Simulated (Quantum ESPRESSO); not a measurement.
Field gradients of Cs2CaF4 from the PAW reconstruction of the field gradient on a scalar-relativistic PBE ground state (a modified build of Quantum ESPRESSO, JTH datasets), 22.5 Ha, k-mesh 7×7×7 through Γ:

```
CaCs2F4
1.0
   -2.24926     2.24926     7.41650
    2.24926    -2.24926     7.41650
    2.24926     2.24926    -7.41650
Cs Ca F
2 1 4
Direct
  0.64931   0.64931   0.00000
  0.35069   0.35069   0.00000
  0.00000   0.00000   0.00000
  0.00000   0.50000   0.50000
  0.50000   0.00000   0.50000
  0.84790   0.84790   0.00000
  0.15210   0.15210   0.00000
```
The geometry is a computed Materials Project entry, not a measured one. It is Cs2CaF4 in I4/mmm; whether this form has been observed was not checked. Stability against distortions was not tested.

Vzz is the sum of three terms, each taken along its main axis: the smooth valence density, the ions (nucleus and frozen core) with the augmentation charges of all other spheres, and the all-electron minus smooth density in the atom's own sphere. The split hangs on the datasets.  Cores are frozen. Against all-electron runs on small test molecules, this scheme's |Vzz| missed by −6 to +4 % (−29 % in KF) on F. Cs, Ca had no test against all-electron runs. Spin–orbit coupling is left out, a limit on Cs.

| site | smooth valence density | ions and other spheres | own sphere | Vzz (a.u.) |
|---|---|---|---|---|
| Cs (atoms 1, 2) | -0.034 | 0.033 | [?] | [?] |
| Ca (atom 3) | 0.082 | -0.083 | [?] | [?] |
| F1 (atoms 4, 5) | -0.407 | 0.437 | [?] | [?] |
| F2 (atoms 6, 7) | -0.234 | 0.244 | [?] | [?] |

Task: What belongs in the gaps?

Result: 
- Cs (atoms 1, 2), own sphere: -0.267
- Cs (atoms 1, 2), Vzz (a.u.): -0.267
- Ca (atom 3), own sphere: -0.054
- Ca (atom 3), Vzz (a.u.): -0.055
- F1 (atoms 4, 5), own sphere: 0.093
- F1 (atoms 4, 5), Vzz (a.u.): 0.123
- F2 (atoms 6, 7), own sphere: 0.013
- F2 (atoms 6, 7), Vzz (a.u.): 0.023
